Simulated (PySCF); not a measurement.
Gas-phase reaction: 3 Si + 3 C₅H₈ (cyclic) ⇌ 3 H₂CSiH₂ + 4 C₃H₃ (propargyl)

Computed with PySCF (xtb for GFN2) and rigid-rotor harmonic-oscillator thermochemistry at 1 bar. † marks an energy on the PBE0/def2-TZVP geometry and frequencies; other levels use their own. MP2 freezes the core. 6-31G* has spherical d functions here. Open shells (unrestricted): Si (multiplicity 3, electronic degeneracy 9), C₃H₃ (propargyl) (multiplicity 2); the rest are closed-shell singlets. GFN2 has no spin-polarisation term. Spin-orbit splitting is ignored; it lowers the true energy and changes the entropy of Si. H₂CSiH₂: computed as isolated molecules; such fragments, hydroxides, amides, oligomers or adducts are transient or little studied in the gas. MP2 isn't extrapolated to the basis-set limit; its ΔH°(298 K) is 821.5 kJ in def2-SVP and 716.7 kJ in def2-TZVPP. The harmonic model lacks anharmonicity and excited electronic states, which grow with temperature; levels with a mode under 35 cm⁻¹ are left out. Warning, spin contamination: C₃H₃ (propargyl) (HF/6-31G*, MP2/def2-SVP†).

ΔH° and ΔS° at 298 K: GFN2-xTB 563 kJ, 393 J/K; HF/6-31G* 650 kJ, 377 J/K; M06-2X/def2-TZVP† 516 kJ, 375 J/K; MP2/def2-SVP† 822 kJ, 375 J/K.

### Question
With the heat capacities included, give log10 K (1 bar) at 600, 800, 1400, 1800, 2000 K from GFN2-xTB, HF/6-31G*, M06-2X/def2-TZVP†, MP2/def2-SVP†.

### Answer
```json
[
 {"T (K)": "600", "GFN2-xTB": "-27.3", "HF/6-31G*": "-35.7", "M06-2X/def2-TZVP†": "-24.3", "MP2/def2-SVP†": "-50.9"},
 {"T (K)": "800", "GFN2-xTB": "-14.3", "HF/6-31G*": "-20.8", "M06-2X/def2-TZVP†": "-12.4", "MP2/def2-SVP†": "-32.3"},
 {"T (K)": "1400", "GFN2-xTB": "2.5", "HF/6-31G*": "-1.4", "M06-2X/def2-TZVP†": "3.0", "MP2/def2-SVP†": "-8.4"},
 {"T (K)": "1800", "GFN2-xTB": "7.4", "HF/6-31G*": "4.4", "M06-2X/def2-TZVP†": "7.4", "MP2/def2-SVP†": "-1.4"},
 {"T (K)": "2000", "GFN2-xTB": "9.1", "HF/6-31G*": "6.3", "M06-2X/def2-TZVP†": "9.0", "MP2/def2-SVP†": "1.0"}
]
```
